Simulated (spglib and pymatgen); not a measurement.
The cell below is in an arbitrary setting: basis, origin, orientation and order of atoms are not standard.

```cif
data_Br6Cs2SbTl
_chemical_formula_sum 'Br6 Cs2 Sb1 Tl1'
_space_group_name_H-M_alt 'P 1'
_space_group_IT_number 1
_cell_length_a 8.46370
_cell_length_b 14.65956
_cell_length_c 8.46370
_cell_angle_alpha 30.000
_cell_angle_beta 60.000
_cell_angle_gamma 73.221
loop_
_space_group_symop_operation_xyz
  'x, y, z'
loop_
_atom_site_label
_atom_site_type_symbol
_atom_site_fract_x
_atom_site_fract_y
_atom_site_fract_z
_atom_site_occupancy
Br1 Br 0.93565 0.12100 0.59740 1
Br2 Br 0.40669 0.12100 0.59740 1
Br3 Br 0.93565 0.64996 0.53948 1
Br4 Br 0.40669 0.12100 0.12636 1
Br5 Br 0.40669 0.64996 0.06844 1
Br6 Br 0.93565 0.64996 0.06844 1
Cs1 Cs 0.42117 0.63548 0.58292 1
Cs2 Cs 0.92117 0.13548 0.08292 1
Sb1 Sb 0.17117 0.88548 0.83292 1
Tl1 Tl 0.67117 0.38548 0.33292 1
```

### Question
Determine the space group and list the independent atoms.

### Answer
Cubic, point group m-3m, Pearson symbol cF40; the primitive cell holds 10 atoms. Sites, in one of the equivalent choices of origin:

Space group Fm-3m (No. 225); a = 11.9695 Å, b = 11.9695 Å, c = 11.9695 Å, α = 90.00°, β = 90.00°, γ = 90.00°

| atom | site | symmetry | x | y | z |
|---|---|---|---|---|---|
| Cs | 8c | -43m | 0.2500 | 0.2500 | 0.2500 |
| Tl | 4b | m-3m | 0.5000 | 0.5000 | 0.5000 |
| Sb | 4a | m-3m | 0.0000 | 0.0000 | 0.0000 |
| Br | 24e | 4m.m | 0.0000 | 0.0000 | 0.2355 |

Coordinates from mp-1112108 of the Materials Project (computed, not measured). Worked out with spglib and pymatgen to 0.01 Å.
